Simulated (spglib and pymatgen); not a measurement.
Space group I4₁/amd, origin choice 1 (No. 141); a = 4.741 Å, b = 4.741 Å, c = 10.974 Å, α = 90.00°, β = 90.00°, γ = 90.00°

```
atom  site  symmetry       x       y       z
----  ----  --------  ------  ------  ------
Na      4b      -4m2  0.0000  0.0000  0.5000
Nd      4a      -4m2  0.0000  0.0000  0.0000
O       8e      2mm.  0.0000  0.0000  0.2192
```

Task: How many optical modes are there at Γ, of which symmetry, and which show in IR and Raman spectra?

Result: Point group 4/mmm, 8 atoms in the primitive cell, 24 modes. Γ = A1g + 3B1g + 4Eg + 3A2u + B2u + 4Eu. Acoustic: A2u + Eu. IR active: 2A2u + 3Eu. Raman active: A1g + 3B1g + 4Eg. Silent: B2u. (Labels as in phonopy's character tables, standard setting.)

The structure is the DFT-relaxed one (GGA, GGA+U or r2SCAN) of Materials Project entry mp-8128. Worked out with spglib and pymatgen to 0.01 Å.
